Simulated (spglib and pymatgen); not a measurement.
Simulated powder pattern, Fe Kα, λ = 1.93735 Å (kinematic, ideal powder, no thermal factors, no anomalous dispersion; the 14 strongest lines at most, above 1 %, up to 2θ = 90°):

```
2θ (°)  I/Imax (%)
------  ----------
16.09          5.4
36.48           28
40.11          4.4
43.48           10
46.65           14
49.67          100
52.55          5.3
55.33          3.3
58.02          3.4
70.51          8.2
72.87           11
75.21          6.9
77.52          3.5
82.09          6.7
```

Question: Pick the candidate that matches the pattern.
A. YbZnPd, Pnma (No. 62), a = 6.9884 Å, b = 4.3731 Å, c = 7.7778 Å, α = β = γ = 90.00°
B. La(ZnAs)3, Pnma (No. 62), a = 12.6237 Å, b = 4.1014 Å, c = 11.5522 Å, α = β = γ = 90.00°
C. La6Zn4Pd13, Im-3m (No. 229), a = b = c = 9.7855 Å, α = β = γ = 90.00°
D. La4CdPd, F-43m (No. 216), a = b = c = 14.4102 Å, α = β = γ = 90.00°

Answer: C, La6Zn4Pd13, Im-3m (No. 229), a = b = c = 9.7855 Å, α = β = γ = 90.00°

Other candidates: YbZnPd, DFT-relaxed, Materials Project mp-13025; La4CdPd, DFT-relaxed, Materials Project mp-1211438; La(ZnAs)3, DFT-relaxed, Materials Project mp-866648.

The structure is the DFT-relaxed one (GGA, GGA+U or r2SCAN) of Materials Project entry mp-1192004. By spglib and pymatgen, symprec 0.01 Å.
